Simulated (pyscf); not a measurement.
Single points on ωB97X-D3(BJ)/def2-SVP structures (PySCF, gas phase).

PBE/def2-TZVP puts the barrier of `[NH2][Ta](=[O])([OH])[OH]` + `[OH2]` → `[O]=[Ta]([OH])([OH])[OH]` + `[NH3]` (four-centre exchange; singlet surface; N–Ta, H–O broken, O–Ta, H–N formed) at -2.8 kcal/mol and the reaction energy at -12.2 kcal/mol, from the separated reactants. What do r²SCAN/def2-TZVP, B3LYP-D3(BJ)/def2-TZVP, ωB97M-D3(BJ)/def2-TZVP give on the same structures?

r²SCAN: ΔE‡ = -4.5 kcal/mol, ΔE = -12.9 kcal/mol; B3LYP-D3(BJ): ΔE‡ = -1.8 kcal/mol, ΔE = -12.2 kcal/mol; ωB97M-D3(BJ): ΔE‡ = -1.7 kcal/mol, ΔE = -12.1 kcal/mol. PBE's barrier lies among them. Its reaction energy matches one of them and lies within 0.6 kcal/mol of the others. On the reactant side the descent ends in an adduct with a O–Ta contact, 10.2 kcal/mol under the separated species and 6.7 kcal/mol under the saddle at ωB97X-D3(BJ)/def2-TZVP. On the product side the descent ends in an adduct with a N–Ta contact (not fully relaxed), 19.1 kcal/mol under the separated species and 27.1 kcal/mol under the saddle at ωB97X-D3(BJ)/def2-TZVP. At PBE, r²SCAN, B3LYP-D3(BJ), ωB97M-D3(BJ) the saddle lies under the separated reactants, which points to a path from their complex (located at ωB97X-D3(BJ) alone). What is counted as formed (O–Ta) is already present as a longer contact in the reactant adduct; forming that adduct is a step of its own. What is counted as broken (N–Ta) persists as a longer contact in the product adduct; parting that adduct is a step of its own. This is the saddle that the search found; another between the same sides may lie lower. Elements past Kr carry the def2 core potentials, without spin-orbit coupling.
